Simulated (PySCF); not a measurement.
Gas-phase reaction: 2 InCl + 2 H = 2 InH + Cl2

Computed with PySCF and rigid-rotor harmonic-oscillator thermochemistry at 1 bar. † marks an energy on the PBE0/def2-TZVP geometry and frequencies. CCSD(T) freezes the core. Open shells (unrestricted): H (multiplicity 2); the rest are closed-shell singlets. B3LYP is the form with VWN-RPA correlation. In: scalar-relativistic def2 core potential, no spin-orbit coupling. InH: computed as isolated molecules; such fragments, hydroxides, amides, oligomers or adducts are transient or little studied in the gas. CCSD(T) isn't extrapolated to the basis-set limit; its ΔH°(298 K) is 141.9 kJ in def2-SVP and 126.0 kJ in def2-TZVPP. The harmonic model lacks anharmonicity and excited electronic states, which grow with temperature; levels with a mode under 35 cm⁻¹ are left out.

ΔH° and ΔS° at 298 K: B3LYP/def2-TZVP† 118 kJ, -88 J/K; CCSD(T)/def2-SVP† 142 kJ, -88 J/K; CCSD(T)/def2-TZVPP† 126 kJ, -88 J/K.

Question: With the heat capacities included, give log10 K (1 bar) at 500, 1000, 1400, 1600, 1800 K from B3LYP/def2-TZVP†, CCSD(T)/def2-SVP†, CCSD(T)/def2-TZVPP†.

Answer: 
| T (K) | B3LYP/def2-TZVP† | CCSD(T)/def2-SVP† | CCSD(T)/def2-TZVPP† |
|---|---|---|---|
| 500 | -17.0 | -19.5 | -17.9 |
| 1000 | -11.2 | -12.5 | -11.6 |
| 1400 | -9.6 | -10.5 | -9.9 |
| 1600 | -9.1 | -9.9 | -9.4 |
| 1800 | -8.8 | -9.5 | -9.0 |
